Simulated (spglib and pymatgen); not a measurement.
## Ca₂Si: a form to analyse

Here is the system:

```xyz
3
Lattice="0.0000 3.5852 3.5852 3.5852 0.0000 3.5852 3.5852 3.5852 0.0000" Properties=species:S:1:pos:R:3 pbc="T T T"
Ca     5.3779     5.3779     5.3779
Ca     1.7926     1.7926     1.7926
Si     0.0000     0.0000     0.0000
```

Q: Reduce this cell to its standard setting and name the space group.

A: Cubic, point group m-3m, Pearson symbol cF12; the primitive cell holds 3 atoms. Sites, in one of the equivalent choices of origin:

Space group Fm-3m (No. 225); a = b = c = 7.1705 Å, α = β = γ = 90.00°

```tsv
atom	site	symmetry	x	y	z
Ca	8c	-43m	0.2500	0.2500	0.2500
Si	4a	m-3m	0.0000	0.0000	0.0000
```

Structure: Materials Project mp-1009733, relaxed with DFT. Worked out with spglib and pymatgen to 0.01 Å.
